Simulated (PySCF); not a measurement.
Gas-phase reaction: 2 GaH₂Cl + Cl₂ = 2 GaHCl₂ + 2 H

Energies from PySCF, thermal terms from the rigid-rotor harmonic-oscillator model, ideal gas at 1 bar. † marks an energy on the PBE0/def2-TZVP geometry and frequencies; other levels use their own. CCSD(T) freezes the core. Open shells (unrestricted): H (multiplicity 2); the rest are closed-shell singlets. Ga: all electrons, no relativistic terms. GaH₂Cl, GaHCl₂: computed as isolated molecules; such fragments, hydroxides, amides, oligomers or adducts are transient or little studied in the gas. CCSD(T) isn't extrapolated to the basis-set limit.

```json
[
 {"level": "BLYP/def2-TZVP†", "ΔH°(298 K), kJ": "71"},
 {"level": "CCSD(T)/def2-SVP†", "ΔH°(298 K), kJ": "-7"},
 {"level": "M06-2X/def2-TZVP†", "ΔH°(298 K), kJ": "…"},
 {"level": "PBE/def2-SVP", "ΔH°(298 K), kJ": "18"},
 {"level": "PBE0/def2-SVP†", "ΔH°(298 K), kJ": "…"},
 {"level": "ωB97X-V/def2-TZVP†", "ΔH°(298 K), kJ": "…"}
]
```

Q: Some entries are withheld; supply them.

A: 
- M06-2X/def2-TZVP†, ΔH°(298 K), kJ: 13
- PBE0/def2-SVP†, ΔH°(298 K), kJ: 0
- ωB97X-V/def2-TZVP†, ΔH°(298 K), kJ: 37
